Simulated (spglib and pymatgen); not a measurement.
K2HfF6: a form to analyse

This cell was written in a non-standard basis with a shifted origin.

```
CELL_PARAMETERS angstrom
     -4.37996    -8.75991    -4.37996
      0.00000     0.00000    -8.75991
      0.00000    -4.37996    -4.37996
ATOMIC_POSITIONS crystal
  F  0.16273 0.12819 0.21000
  F  0.16273 0.12819 0.75268
  F  0.16273 0.67087 0.66732
  F  0.70541 0.67087 0.12464
  F  0.16273 0.67087 0.21000
  F  0.62005 0.12819 0.29536
  Hf 0.16273 0.89953 0.21000
  K  0.66273 0.14953 0.71000
  K  0.66273 0.64953 0.71000
```

Problem. Determine the space group and list the independent atoms.

Solution. Cubic, point group m-3m, Pearson symbol cF36; the primitive cell holds 9 atoms. Sites, in one of the equivalent choices of origin:

Space group Fm-3m (No. 225); a = 8.7599 Å, b = 8.7599 Å, c = 8.7599 Å, α = 90.00°, β = 90.00°, γ = 90.00°

| atom | site | symmetry | x | y | z |
|---|---|---|---|---|---|
| K | 8c | -43m | 0.2500 | 0.2500 | 0.2500 |
| Hf | 4a | m-3m | 0.0000 | 0.0000 | 0.0000 |
| F | 24e | 4m.m | 0.0000 | 0.0000 | 0.2287 |

Structure: Materials Project mp-8414, relaxed with DFT. By spglib and pymatgen, symprec 0.01 Å.
